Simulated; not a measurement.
Molecule: C$_{4}$H$_{6}$, charge 0, multiplicity 1. 
Geometry from a B3LYP-D3(BJ)/def2-TZVP optimisation:
```
C
C 1 1.2884
H 2 1.0751 1 150.11
C 1 1.4717 2 151.84 3 0.00
H 4 1.0907 1 111.60 2 0.00
H 4 1.0934 5 108.73 1 122.03
H 4 1.0934 5 108.73 6 115.95
C 1 1.5050 2 64.70 3 -180.00
H 8 1.0905 1 119.68 2 -105.81
H 8 1.0905 9 113.43 1 150.22
```

Give the harmonic wavenumbers at B3LYP-D3(BJ)/def2-TZVP (finite differences of forces, unscaled).

164, 298, 322, 676, 731, 942, 979, 988, 1054, 1065, 1085, 1124, 1189, 1408, 1477, 1481, 1526, 1863, 3023, 3026, 3070, 3082, 3100, 3271 cm⁻¹. Zero-point energy 52.8 kcal/mol.

From these and the geometry, give the ideal-gas thermochemistry at 298.15 K and 1 atm (rigid rotor, harmonic oscillator).

Point group Cs, rotational symmetry number 1. Rotational constants 20.75, 6.396, 5.215 GHz. S(trans) 37.89, S(rot) 23.66, S(vib) 6.53, S(elec, spin only) 0.00, S 68.1 cal/(mol K). H(298) - H(0) 3.58 kcal/mol; G - E(el) 36.1 kcal/mol.
